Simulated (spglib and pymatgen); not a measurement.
Simulated powder pattern, Co Kα, λ = 1.79026 Å (kinematic, ideal powder, no thermal factors, no anomalous dispersion; the 14 strongest lines at most, above 1 %, up to 2θ = 90°):

```tsv
2θ (°)	I/Imax (%)
15.80	45
25.56	36
31.84	32
32.72	23
33.51	79
35.78	100
38.56	28
43.15	20
44.44	32
48.70	25
49.19	17
49.26	62
50.38	38
86.68	18
```

Q: To which candidate does the pattern belong?
A. RbCu2(SeO5)2, C2/m (No. 12), a = 9.8086 Å, b = 6.2459 Å, c = 8.9034 Å, α = γ = 90.00°, β = 119.89°
B. RbSm2CuS4, Cmcm (No. 63), a = 4.0529 Å, b = 14.0165 Å, c = 13.9704 Å, α = β = γ = 90.00°
C. RbSm2CuSe4, Cmcm (No. 63), a = 4.2061 Å, b = 14.5532 Å, c = 14.6054 Å, α = β = γ = 90.00°
D. RbTa(CuSe2)2, Ama2 (No. 40), a = 7.8632 Å, b = 19.6825 Å, c = 5.7502 Å, α = β = γ = 90.00°

A: C, RbSm2CuSe4, Cmcm (No. 63), a = 4.2061 Å, b = 14.5532 Å, c = 14.6054 Å, α = β = γ = 90.00°

Other candidates: RbSm2CuS4, DFT-relaxed, Materials Project mp-10835; RbTa(CuSe2)2, DFT-relaxed, Materials Project mp-11925; RbCu2(SeO5)2, DFT-relaxed, Materials Project mp-1104573.

Coordinates from mp-16116 of the Materials Project (computed, not measured). Worked out with spglib and pymatgen to 0.01 Å.
